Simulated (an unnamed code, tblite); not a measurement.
Bond stretch in SH (cation, charge +1), lowest singlet found (which spin is the ground state isn't settled by this scan).

NEVPT4(SD) = FIC NEVPT4(SD) on CASSCF(6,5)/cc-pVTZ, frozen core run with the unnamed code; FCI = full CI/cc-pVTZ, frozen core (unnamed code); GFN2-xTB, 300 K electronic temperature (tblite).

Total energies in hartree (comparable only within one method and basis):

```
R / Å  NEVPT4(SD)         FCI  GFN2-xTB
-----  ----------  ----------  --------
0.98   -397.72303  -397.72681  -3.01040
1.06   -397.78837  -397.79196  -3.07759
1.12   -397.81989  -397.82339  -3.10749
1.18   -397.84061  -397.84403  -3.12605
1.23   -397.85164  -397.85498  -3.13550
1.28   -397.85831  -397.86157  -3.14106
1.33   -397.86156  -397.86476  -3.14377
1.37   -397.86223  -397.86538  -3.14440
1.42   -397.86116  -397.86425  -3.14373
1.47   -397.85845  -397.86149  -3.14184
1.55   -397.85165  -397.85462  -3.13700
1.63   -397.84289  -397.84581  -3.13070
1.73   -397.83048  -397.83336  -3.12158
1.82   -397.81877  -397.82164  -3.11274
1.98   -397.79829  -397.80117  -3.09648
2.19   -397.77415  -397.77708  -3.07613
2.40   -397.75428  -397.75726  -3.05864
2.68   -397.73474  -397.73765  -3.04117
2.97   -397.72205  -397.72469  -3.02959
3.38   -397.71342  -397.71559  -3.02140
3.91   -397.70994  -397.71184         —
```

A dash means that the run gave no value there, or that the column was ended at a point which the program doubted or which failed a test of continuity chosen for this set; such a test can also cut sound points.

The scan ran from 0.98 to 4.60 Å; beyond the distances shown full CI changes its symmetry label. Also computed but left out beside FCI, since their determinant holds another spin at the minimum (<S²> over 0.7 above the pure value): UHF, UMP2, UCCSD, UCCSD(T), UKS-PBE, UKS-B3LYP, UKS-B3LYP/6-31G*, UHF/3-21G, UHF/LANL2DZ, UKS-LDA (SVWN5)/6-31G*.
